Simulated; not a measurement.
# Stack of Mo2CS2 MXene under VGe2N4, upper layer turned by 180° in a perpendicular field, part 3 of 3

What dipole does a perpendicular field induce in the stack of Mo2CS2 MXene under VGe2N4, upper layer turned by 180°? A positive field points along +c.

Plane-wave DFT, PBE-D3(BJ), built-in PAW.

So far. Step 7 (Atoms held, field 0.25 V/Å): The dipole is 0.166 e·Å, 0.192 e·Å from its value without field.

## Step 8: Single point, field -0.25 V/Å

Input file input.yaml:

```yaml
crystal:
  lattice:
    - [3.0213070277, 0.0, 0.0]
    - [-1.5106535138, 2.6165286386, 0.0]
    - [0.0, 0.0, 34.1104306737]
  atoms:
    - { symbol: S, position: [0.3333333333, 0.6666666667, 0.2638489114] }
    - { symbol: Mo, position: [0.6666666667, 0.3333333333, 0.3128173459] }
    - { symbol: C, position: [0.0, 0.0, 0.3501338484] }
    - { symbol: Mo, position: [0.3333333333, 0.6666666667, 0.3874871261] }
    - { symbol: S, position: [0.6666666667, 0.3333333333, 0.4362680273] }
    - { symbol: "N", position: [0.3333333333, 0.6666666667, 0.5228538718] }
    - { symbol: Ge, position: [0.0, 0.0, 0.5416140245] }
    - { symbol: "N", position: [0.0, 0.0, 0.5964540764], spin: -0.05 }
    - { symbol: V, position: [0.3333333333, 0.6666666667, 0.6295696722], spin: 0.77 }
    - { symbol: "N", position: [0.0, 0.0, 0.6625806529], spin: -0.05 }
    - { symbol: Ge, position: [0.0, 0.0, 0.7176771058] }
    - { symbol: "N", position: [0.3333333333, 0.6666666667, 0.7361510886] }
magnetization:
  spin_polarized: true
kpoints:
  mp_grid: { grid: [18, 18, 1] }
  band_path:
    path: [[0, 0, 0], [0.5, 0, 0], [0.33333333, 0.33333333, 0], [0, 0, 0]]
    npoints: 16
hamiltonian:
  xc: pbe
  dispersion: d3bj
scf:
  occupations: { method: fermi_dirac, width: 0.02585 }
  convergence: { dr2_threshold: 1.0e-10 }
efield:
  axis: 3
  dipole_correction: true
  ramp_position: 0.9534
  ramp_width: 0.0833
  amplitude: -0.25
output:
  dos: { projected: true, e_range: [-6, 5] }
  bader: true
  write_potential: true
  write_density: true
  volumetric_format: npy
  elf: true
```

Started as:

```
$ dft run input.yaml --threads 4 --pin off --max-ram 12288MiB --backend cpu --events-out ev --progress --plain --runs-dir out
```

Numbers of over 12 decimals in the logs are rounded to 6 here.

The program printed:

```text
[...]
Crystal: 12 atoms, lattice volume = 269.654 Å³
Basis set: ecut = 420 eV, 5189 PW (Γ)
Bands: 65, of which v1, the nominal top of the filled ones, is band 53 counted from 1 (52 counted from 0)
Symmetry: 6 space group operations
k-points: 37 of 324 (time reversal used)
[...]
Starting moments: Σ|m| = 0.87 μB on 3 of 12 sites
[...]
4      S     -0.5803     0.0009     0.0003
     5      N     -1.4781     0.0151     0.0057
     6     Ge      1.9717     0.0201     0.0069
     7      N     -1.3984     0.0049    -0.0041
     8      V      1.7778     0.0003     0.9535
     9      N     -1.3957     0.0047    -0.0030
    10     Ge      1.9769     0.0202     0.0074
    11      N     -1.4828     0.0154     0.0064
  estimated error of the sums over rays = 5.0e-4 e
[key lines of the parts left out:]
SCF converged after 17 iterations
Magnetization: 0.9742 μB (52.9871 up, 52.0129 down)
Free energy (F): -25012.102118 eV
Fermi energy:    4.758761 eV
Dipole field:    D = -0.146714 V/Å  (p = -0.218633 e·Å, saw-weighted, corrected)
```

The job ended after 82 s (4 threads of Intel Xeon Platinum 8488C (Sapphire Rapids), shared host; peak memory 1.8 GiB).

The dipole is -0.219 e·Å, -0.193 e·Å from its value without field.

## Step 9: Response, atoms held

This step: plane-wave DFT, PBE-D3(BJ), built-in PAW; response to a field along the normal, atoms held.

The dipoles give the slope, and the difference of two potentials shows where the field is screened.

This step gave:

- equivalent conductor thickness p/(ε₀AE): 17.62 Å
- distance between the outer atoms: 16.11 Å

The dipole of the cell by applied field:

```csv
applied field (V/Å),dipole of the cell (e·Å)
-0.250,-0.219
-0.030,-0.0492
0.000,-0.0261
0.030,-0.00297
0.150,0.0894
0.250,0.166
```

The total moment by applied field:

```csv
applied field (V/Å),total moment (μB)
-0.250,0.974
-0.030,0.984
0.000,0.985
0.030,0.987
0.150,0.991
0.250,0.995
```

Local field over the applied field, running mean. From the potentials at -0.03 and 0.03 V/Å; running mean over 2.5 Å. Table of local field over applied field by z:

```csv
z (Å),local field over applied field
4.5,0.999
5.0,0.997
5.5,0.989
6.0,0.970
6.5,0.919
7.0,0.813
7.5,0.655
8.0,0.477
8.5,0.295
9.0,0.151
9.5,0.0680
10.0,0.0281
10.5,0.0142
11.0,0.0154
11.5,0.0104
12.0,-5.6e-4
12.5,2.3e-4
13.0,-7.1e-4
13.5,-0.00195
14.0,-0.00217
14.5,-4.1e-4
15.0,0.00180
15.5,0.00531
16.0,0.00882
16.5,0.0107
17.0,0.0103
17.5,0.00785
18.0,0.00443
18.5,5.7e-4
19.0,-0.00208
19.5,-0.00370
20.0,-0.00687
20.5,0.00138
21.0,0.0114
21.5,0.0252
22.0,0.0518
22.5,0.0900
23.0,0.118
23.5,0.124
24.0,0.138
24.5,0.164
25.0,0.238
25.5,0.363
26.0,0.535
26.5,0.703
27.0,0.850
27.5,0.940
28.0,0.979
28.5,0.993
29.0,0.998
29.5,0.999
```

The induced electron density oscillates, so the rows of the table below give means over windows of 1 Å about each position, cut where the curve ends. Its maxima inside the range that stand out by 2 % of the span (Å: e/Å³ per V/Å): 8.0: 0.00368, 9.1: 0.00119, 10.7: 0.00118, 11.9: 9.7e-5, 13.8: 9.2e-5, 19.3: 8.7e-5, 21.0: 3.3e-4, 21.9: 0.00119, 22.9: 1.5e-4, 24.3: 0.0018, 25.2: -6.3e-4. Its minima: 8.8: 9.6e-4, 10.1: -8.9e-4, 11.2: -2.8e-4, 13.4: -1.3e-4, 15.6: -1.0e-4, 20.2: -8.0e-5, 21.5: -0.00183, 22.6: -0.00180, 23.5: -9.7e-4, 24.9: -0.00177, 25.9: -0.00384.

Electrons, planar mean, per unit field. The induced electron density by z; means over each step:

```csv
z (Å),induced electron density (e/Å³ per V/Å)
5,1.8e-5
6,1.7e-4
7,0.00118
8,0.00313
9,0.00111
10,-4.1e-4
11,3.1e-4
12,2.9e-5
13,-2.3e-5
14,5.1e-5
15,-5.8e-5
16,-6.4e-5
17,5.5e-5
18,3.4e-5
19,4.5e-5
20,-1.8e-5
21,-2.7e-4
22,-7.1e-5
23,-6.6e-4
24,6.5e-4
25,-0.00103
26,-0.00312
27,-9.2e-4
28,-1.1e-4
29,-9.7e-6
```

By hand: between -0.03 and 0.03 V/Å the dipole changes by 0.04619 e·Å, a slope of 0.7699 e·Å²/V. A perfect conductor of thickness t has p = ε₀AEt, so t = 180.95 × 0.7699 / 7.905 = 17.62 Å (e/ε₀ = 180.95 V·Å, A in Å²).

The induced dipole is that of a conductor 17.62 Å thick.

## Step 10: The same run with other settings

This step: plane-wave DFT, PBE-D3(BJ), built-in PAW.

A run with a changed input: it repeats the earlier run at 0.03 V/Å with scf.eigensolver.kind to davidson and basis.precision to f64.

input.yaml: that of step 8 with these lines changed.

```diff
@@ -31,2 +31,3 @@
   convergence: { dr2_threshold: 1.0e-10 }
+  eigensolver: { kind: davidson }
 efield:
@@ -34,8 +35,6 @@
   dipole_correction: true
-  ramp_position: 0.9534
-  ramp_width: 0.0833
-  amplitude: -0.25
+  ramp_position: 0.97
+  ramp_width: 0.06
+  amplitude: 0.03
 output:
-  dos: { projected: true, e_range: [-6, 5] }
-  bader: true
   write_potential: true
@@ -43,2 +42,3 @@
   volumetric_format: npy
-  elf: true
+basis:
+  precision: f64
```

The program printed:

```text
[...]
Crystal: 12 atoms, lattice volume = 269.654 Å³
Basis set: ecut = 420 eV, 5189 PW (Γ)
Bands: 65, of which v1, the nominal top of the filled ones, is band 53 counted from 1 (52 counted from 0)
Symmetry: 6 space group operations
k-points: 37 of 324 (time reversal used)
[...]
Starting moments: Σ|m| = 0.87 μB on 3 of 12 sites
[...]
SCF iter  19: F=-25012.071097 eV  HF=-25012.071097 eV  |F-HF|=2.18e-10  |Δ(HF+E_count)|=  3.64e-12  Δρ=4.61e-8 (↑3.29e-8 ↓4.61e-8)  dr2=1.36e-11  dr2_m=1.80e-12  M=0.987 μB ∫|m|=1.228 μB  ethr=1.61e-12 (applied; sched 1.00e-12)  p=-0.003 e·Å  D=-2.00e-3 V/Å  ΔV_dip=0.07 eV  dr2_dipole=3.52e-13  V_vac-E_F(+/−)=5.86/4.85 eV  ⟨swp⟩=2.0  Hψ=8743  notcnv=0
SCF 1 converged in 19 iterations: F = -25012.071097 eV  dr2 = 1.36e-11
[...]
SCF converged after 19 iterations
Magnetization: 0.9866 μB (52.9933 up, 52.0067 down)
Absolute magnetization: 1.2274 μB (∫|ρ↑−ρ↓|, with the PAW one-centre terms)
[...]
Per-site moments (μB) at R_I (Å): [(1.8286814779278742e-5, 0.996235), (0.00043898, 0.890751), (0.000102689, 0.890751), (0.000192499, 0.891056), (0.000151816, 0.994412), (0.00329581, 0.766436), (0.00297881, 0.766436), (-0.052204, 0.771630), (0.782980, 0.856440), (-0.051430, 0.775238), (0.00314104, 0.765058), (0.00392372, 0.765058)]
Free energy (F): -25012.071097 eV
[...]
Internal energy: -25012.063185 eV  (E = F + TS)
E sigma→0 (E₀):  -25012.067141 eV
Entropy (-TS):   -0.007912 eV (-0.659 meV/atom)
Fermi energy:    4.732822 eV
Dipole field:    D = -0.001996 V/Å  (p = -0.002974 e·Å, saw-weighted, corrected)
Work function:   not extracted (applied field tilts the vacuum); planar V_es + V_field profile in the machine report
[...]
--- Band table (eV; the first three rows and the last of 74) ---
  k-point 0 ↑: bands = [... 49 lower, 3.4615, 3.4678, 4.5341, 4.7387, 4.7387, 5.0446, 5.0446, 5.9596, ... 8 higher]
  k-point 1 ↑: bands = [... 49 lower, 3.2888, 3.5277, 4.5532, 4.6717, 4.7068, 5.0704, 5.2289, 6.1061, ... 8 higher]
  k-point 2 ↑: bands = [... 49 lower, 2.9866, 3.5453, 4.4102, 4.5096, 4.5859, 5.1763, 5.6482, 6.3156, ... 8 higher]
  k-point 36 ↓: bands = [... 49 lower, 3.0370, 4.4807, 4.8959, 5.4640, 5.4648, 5.7687, 6.0273, 6.0371, ... 8 higher]
```

The job ended after 77 s (4 threads; peak memory 1.6 GiB).

Numbers from this step:

```yaml
energy_at_zero_smearing: -25012.0671 eV
total_moment: 0.9866 μB
dipole_along_the_normal: -0.002974 e·Å
```

Deep bands are left out, so band numbers here count from the lowest band kept and differ from the log's. Electronic bands along the path, in eV, zero at the Fermi level; # counts the bands kept:

```csv
point,up #22,up #23,up #24,up #25,down #22,down #23,down #24,down #25
Γ,-0.20,0.01,0.01,0.31,-1.27,0.01,0.01,0.31
halfway,-0.79,-0.54,-0.10,0.67,-1.59,-0.54,-0.10,0.43
M,-1.01,-0.49,0.86,0.99,-1.27,-0.49,0.10,1.52
halfway,-0.92,0.40,0.41,0.97,-1.20,0.08,0.40,0.97
K,-0.25,-0.02,0.73,0.73,-0.25,0.16,0.73,0.73
halfway,-1.07,-0.94,0.22,1.22,-1.15,-1.07,0.21,0.27
Γ,-0.20,0.01,0.01,0.31,-1.27,0.01,0.01,0.31
```

```csv
quantity,this run,earlier run,difference
dipole along the normal (e·Å),-0.002974,-0.002972,-2.2e-6
total moment (μB),0.9866,0.9866,-2.3e-6
```

Nothing in the table moves by 0.01 in its unit (for the dipole 0.5 % and 5e-5 e·Å).

## Step 11: Outcome

```
gap without field                          : none
work function, upper face                  : 5.66 eV
step between the vacuum levels             : 0.597 eV
equivalent conductor thickness, atoms held : 17.6 Å
```

**Reading.** The induced dipole equals that of a perfect conductor 17.62 Å thick, while the outer atoms lie 16.11 Å apart. The two faces differ: the vacuum level above lies 0.60 eV higher than the one below. There is no gap over 0.03 eV, with or without the field. For an open d or f shell that can be the fault of a semilocal functional without a Hubbard term. The magnetic order is the one reached from the typed start; other orders were not compared. Spin-orbit coupling is left out, which matters for the bands of elements this heavy. The outer anions sit over the metal atoms, one of several polytypes of such layers and not the lowest for every compound. The MXene's terminations sit over the metal atoms of its far layer; the site over carbon or nitrogen, which some compounds prefer, was not run.

[Logs are printed without paths, hosts, clocks, repeated set-up lines and the standing remarks that a program may print on its own settings, such as how far it seeks lower states.]

[Hosts, paths, dates, database ids (printed as entryN), source tags and the programs' standing remarks are cut or masked in the printed files.]

[Maps of the electrostatic potential energy from the program leave out the sawtooth potential of an applied field or a dipole correction, so their vacuum need not be flat; planar profiles and work functions include it.]
